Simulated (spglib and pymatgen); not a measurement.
Consider the following.

```cif
data_MgTm3
_chemical_formula_sum 'Tm3 Mg1'
_space_group_name_H-M_alt 'P 1'
_space_group_IT_number 1
_cell_length_a 3.51996
_cell_length_b 3.51996
_cell_length_c 9.20379
_cell_angle_alpha 90.000
_cell_angle_beta 90.000
_cell_angle_gamma 90.000
loop_
_space_group_symop_operation_xyz
  'x, y, z'
loop_
_atom_site_label
_atom_site_type_symbol
_atom_site_fract_x
_atom_site_fract_y
_atom_site_fract_z
_atom_site_occupancy
Tm1 Tm 0.50000 0.50000 0.76217 1
Tm2 Tm 0.50000 0.50000 0.23783 1
Tm3 Tm 0.00000 0.00000 0.50000 1
Mg1 Mg 0.00000 0.00000 0.00000 1
```

Task: Find the space group, the conventional cell and the occupied Wyckoff positions.

Result: Tetragonal, point group 4/mmm, Pearson symbol tP4; the primitive cell holds 4 atoms. Sites, in one of the equivalent choices of origin:

Space group P4/mmm (No. 123); a = 3.520 Å, b = 3.520 Å, c = 9.204 Å, α = 90.00°, β = 90.00°, γ = 90.00°

| atom | site | symmetry | x | y | z |
|---|---|---|---|---|---|
| Tm | 2h | 4mm | 0.5000 | 0.5000 | 0.2378 |
| Tm | 1b | 4/mmm | 0.0000 | 0.0000 | 0.5000 |
| Mg | 1a | 4/mmm | 0.0000 | 0.0000 | 0.0000 |

Structure: Materials Project mp-1216590, relaxed with DFT. Analysis: spglib and pymatgen, 0.01 Å.
